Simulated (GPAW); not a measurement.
GPAW run on SrTe (Fm-3m, 2 atoms in the cell): self-consistent single point.

Method of the run: LDA (Perdew-Wang 92), GPAW PAW datasets LDA (gpaw-data 1.0.1) (plane waves; GPAW).

```
CELL_PARAMETERS angstrom
      0.00000     3.39443     3.39443
      3.39443     0.00000     3.39443
      3.39443     3.39443     0.00000
ATOMIC_POSITIONS crystal
  Sr 0.00000 0.00000 0.00000
  Te 0.50000 0.50000 0.50000
```

Reference input (self-consistent single point, DFT PBE, plane waves, GPAW PAW datasets PBE (gpaw-data 1.0.1)): mode = pw; ecut = 600 eV; xc = PBE; kpts = 9 9 9; mesh shift (steps) = 0 0 0; occupations.name = fermi-dirac; occupations.width = 0 eV; nbands = -8; convergence.forces = 0.001 eV/Å; convergence.bands = -6; symmetry.symmorphic = false; symmetry.tolerance = 0.0005. This run's input differs from it in these lines:

```diff
@@ -13,3 +13,3 @@
 calc = GPAW(mode=PW(600),
-            xc='PBE',
+            xc='LDA',
             kpts=(9, 9, 9),
```

Its files differ too (potentials: GPAW PAW datasets LDA (gpaw-data 1.0.1)).

Output, abridged:

```
     iter     time        total  log10-change:
                         energy   eigst   dens  force
iter:   1 --:--:--    -9.379436   +1.61
iter:   2 --:--:--    -9.376058   -0.10  -1.18
iter:   3 --:--:--    -9.280102   -0.72  -1.21
iter:   4 --:--:--    -9.278534   -1.52  -1.45
iter:   5 --:--:--    -9.280385c  -2.36  -1.59
iter:   6 --:--:--    -9.279420c  -3.03  -2.43
iter:   7 --:--:--    -9.279390c  -3.99  -3.05
iter:   8 --:--:--    -9.279326c  -4.60  -3.00
iter:   9 --:--:--    -9.279322c  -5.97  -3.58
iter:  10 --:--:--    -9.279322c  -6.22  -3.58
iter:  11 --:--:--    -9.279321c  -7.09  -4.04c
iter:  12 --:--:--    -9.279321c  -8.23c -4.48c
iter:  13 --:--:--    -9.279321c  -8.86c -4.48c -23.08c
Converged after 13 iterations.

Dipole moment: (-0.000000, -0.000000, -0.000000) |e|*Ang

Energy contributions relative to reference atoms: (reference = -271034.231207)

Kinetic:         +7.262291
Potential:       -6.825156
External:        +0.000000
XC:              -9.713412
Entropy (-ST):   +0.000000
Local:           -0.003044
SIC:             +0.000000
--------------------------
Free energy:     -9.279321
Extrapolated:    -9.279321

Showing only first 2 kpts
 Kpt  Band  Eigenvalues  Occupancy
  0     6      3.44791    2.00000
  0     7      3.44791    2.00000
  0     8      5.82590    0.00000
  0     9      6.68891    0.00000

  1     6      3.30285    2.00000
  1     7      3.30285    2.00000
  1     8      6.35026    0.00000
  1     9      6.42542    0.00000

Fermi level: 4.34263

Gap: 1.789 eV
Transition (v -> c):
   [... lines left out ...]
Direct/indirect transitions are different
Direct gap: 2.378 eV
Transition at: (s=0, k=0, n=7, [0.00, 0.00, 0.00])
Energy (eV): -9.279321

Forces in eV/Ang:
  0 Sr   -0.00000   -0.00000   -0.00000
  1 Te   -0.00000    0.00000    0.00000

Stress tensor:
     0.022100     0.000000     0.000000
     0.000000     0.022100     0.000000
     0.000000     0.000000     0.022100
Stress (GPa, Voigt): [3.5409 3.5409 3.5409 0.     0.     0.    ]
```

The run converged in 13 iterations. GPAW prints stress with tension positive. Against the reference run the pressure goes from -0.87 to -3.54 GPa and the gap on the mesh goes from 1.904 to 1.789 eV.

The starting cell comes from a database of computed structures (which also holds hypothetical and non-ambient phases and stackings), without a prior relaxation at this level. Its lattice was rescaled by a random factor within 2.5 % of one. Spin-orbit coupling is off. With a pressure of about -4 GPa the cell is away from its equilibrium volume at this level.
